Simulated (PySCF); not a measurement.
Gas-phase reaction: 3 GaH₂Cl ⇌ GaCl₃ + 4 H + 2 GaH

Computed with PySCF and rigid-rotor harmonic-oscillator thermochemistry at 1 bar. † marks an energy on the PBE0/def2-TZVP geometry and frequencies; other levels use their own. MP2 freezes the core. 6-31G* has spherical d functions here. Open shells (unrestricted): H (multiplicity 2); the rest are closed-shell singlets. B3LYP is the form with VWN-RPA correlation. Ga: all electrons, no relativistic terms. GaH₂Cl, GaH: computed as isolated molecules; such fragments, hydroxides, amides, oligomers or adducts are transient or little studied in the gas. MP2 isn't extrapolated to the basis-set limit; its ΔH°(298 K) is 1001.0 kJ in def2-SVP and 1045.9 kJ in def2-TZVPP. The harmonic model lacks anharmonicity and excited electronic states, which grow with temperature; levels with a mode under 35 cm⁻¹ are left out.

```csv
level,"ΔE electronic, kJ","ΔH°(298 K), kJ","ΔS°(298 K), J/K","ΔG°(1200 K), kJ"
B3LYP/def2-TZVP†,1101,1041,391,542
HF/6-31G*,909,846,390,345
M06-2X/def2-TZVP†,1095,1035,391,535
MP2/def2-TZVPP†,1106,1046,391,546
PBE/def2-SVP,1076,1018,391,519
PBE0/def2-SVP†,1098,1038,391,539
PBE0/def2-TZVP,1097,1037,391,537
r2SCAN/def2-TZVP†,1138,1078,391,579
ωB97M-V/def2-TZVP†,1114,1054,391,554
```
ΔH° is lowest at HF/6-31G* and highest at r2SCAN/def2-TZVP†. No reference value is set beside these.
